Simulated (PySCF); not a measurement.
Gas-phase reaction: 4 SbH3 → Sb4 + 6 H2

Energies from PySCF (xtb for GFN2), thermal terms from the rigid-rotor harmonic-oscillator model, ideal gas at 1 bar. † marks an energy on the PBE0/def2-TZVP geometry and frequencies; other levels use their own. MP2 and CCSD(T) freeze the core. All species are closed-shell singlets. Sb: scalar-relativistic def2 core potential, no spin-orbit coupling. MP2 isn't extrapolated to the basis-set limit; its ΔH°(298 K) is -349.1 kJ in def2-SVP and -444.4 kJ in def2-TZVPP. CCSD(T) isn't extrapolated to the basis-set limit; its ΔH°(298 K) is -244.4 kJ in def2-SVP and -286.3 kJ in def2-TZVPP. The harmonic model lacks anharmonicity and excited electronic states, which grow with temperature; levels with a mode under 35 cm⁻¹ are left out.

```
level               ΔE electronic, kJ  ΔH°(298 K), kJ  ΔS°(298 K), J/K  ΔG°(1400 K), kJ
------------------  -----------------  --------------  ---------------  ---------------
BLYP/def2-TZVP†                  -277            -284              211             -625
CCSD(T)/def2-SVP†                -237            -244              211             -585
GFN2-xTB                         -127            -134              220             -481
HF/def2-TZVP†                    -144            -151              211             -492
M06-2X/def2-TZVP†                -318            -325              211             -666
MP2/def2-TZVPP†                  -437            -444              211             -785
PBE0/def2-QZVP†                  -275            -282              211             -622
r2SCAN/def2-TZVP†                -296            -303              211             -644
LDA/def2-TZVP†                   -222            -229              211             -570
ωB97X-V/def2-TZVP†               -215            -222              211             -562
```
ΔH° is lowest at MP2/def2-TZVPP† and highest at GFN2-xTB. No reference value is set beside these.
